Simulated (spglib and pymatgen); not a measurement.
Space group P6₃/mmc (No. 194); a = b = 8.2311 Å, c = 6.9511 Å, α = β = 90.00°, γ = 120.00°

| atom | site | symmetry | x | y | z |
|---|---|---|---|---|---|
| Cs | 2c | -6m2 | 0.3333 | 0.6667 | 0.2500 |
| V | 2a | -3m. | 0.0000 | 0.0000 | 0.0000 |
| I | 6h | mm2 | 0.3201 | 0.1601 | 0.2500 |

Decompose the zone-centre vibrations into irreducible representations and say which are IR or Raman active.

Point group 6/mmm, 10 atoms in the primitive cell, 30 modes. Γ = A1g + A2g + 2B1g + E1g + 3E2g + 3A2u + B1u + 2B2u + 4E1u + 2E2u. Acoustic: A2u + E1u. IR active: 2A2u + 3E1u. Raman active: A1g + E1g + 3E2g. Silent: A2g + 2B1g + B1u + 2B2u + 2E2u. (Labels as in phonopy's character tables, standard setting.)

Coordinates from mp-22991 of the Materials Project (computed, not measured). Analysis: spglib and pymatgen, 0.01 Å.
